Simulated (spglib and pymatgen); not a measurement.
# TiPO4F in C2/c

```cif
data_F4O16P4Ti4
_chemical_formula_sum 'Ti4 P4 O16 F4'
_space_group_name_H-M_alt 'C2/c'
_space_group_IT_number 15
_space_group_name_Hall '-C 2yc'
_cell_length_a 7.35199
_cell_length_b 7.34941
_cell_length_c 7.42651
_cell_angle_alpha 90.000
_cell_angle_beta 118.468
_cell_angle_gamma 90.000
loop_
_atom_site_label
_atom_site_type_symbol
_atom_site_symmetry_multiplicity
_atom_site_Wyckoff_symbol
_atom_site_fract_x
_atom_site_fract_y
_atom_site_fract_z
_atom_site_occupancy
Ti1 Ti 4 d 0.25000 0.25000 0.50000 1
P1 P 4 e 0.00000 0.11972 0.75000 1
O1 O 8 f 0.16897 0.00352 0.41349 1
O2 O 8 f 0.09738 0.24268 0.65104 1
F1 F 4 e 0.00000 0.33019 0.25000 1
```

Problem. Decompose the zone-centre vibrations into irreducible representations and say which are IR or Raman active.

Solution. Point group 2/m, 14 atoms in the primitive cell, 42 modes. Γ = 8Ag + 10Bg + 11Au + 13Bu. Acoustic: Au + 2Bu. IR active: 10Au + 11Bu. Raman active: 8Ag + 10Bg. Silent: none. (Labels as in phonopy's character tables, standard setting.)

Problem. Can this crystal be polar, piezoelectric or chiral, and how many independent tensor components has it?

Solution. 
| Item | Result |
|---|---|
| Point group | 2/m |
| Centre of inversion | yes |
| Chiral (Sohncke) group | no |
| Spontaneous polarisation | forbidden |
| Dielectric tensor | 4 independent; non-zero ε11, ε22, ε33, ε13 |
| Piezoelectric tensor | all zero |
| Elastic tensor | 13 independent; non-zero C11, C12, C13, C15, C22, C23, C25, C33, C35, C44, C46, C55, C66 |

(Cartesian frame: b along y, a along x; Voigt indices.)

Structure: Materials Project mp-1541018, relaxed with DFT. (spglib and pymatgen; tolerance 0.01 Å.)
